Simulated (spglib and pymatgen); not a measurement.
TaNiTe5: orthorhombic, a = 3.7074 Å, b = 13.8960 Å, c = 15.1257 Å, α = 90.00°, β = 90.00°, γ = 90.00°.

**Question.** Give the spacings of the planes (3 -2 2) and (3 0 -2) and the angle between them.

**Answer.** d(3 -2 2) = 1.201 Å, d(3 0 -2) = 1.220 Å, angle between normals 21.0°; both lie in the zone [263].

**Question.** Give the spacings of the planes (-1 2 -1) and (210) and the angle between them.

**Answer.** d(-1 2 -1) = 3.197 Å, d(210) = 1.837 Å, angle between normals 142.6°; both lie in the zone [1 -2 -5].

**Question.** Compute d for (021) and (311) and their interplanar angle.

**Answer.** d(021) = 6.314 Å, d(311) = 1.227 Å, angle between normals 83.4°; both lie in the zone [1 3 -6].

The structure is the DFT-relaxed one (GGA, GGA+U or r2SCAN) of Materials Project entry mp-8998. Worked out with spglib and pymatgen to 0.01 Å.
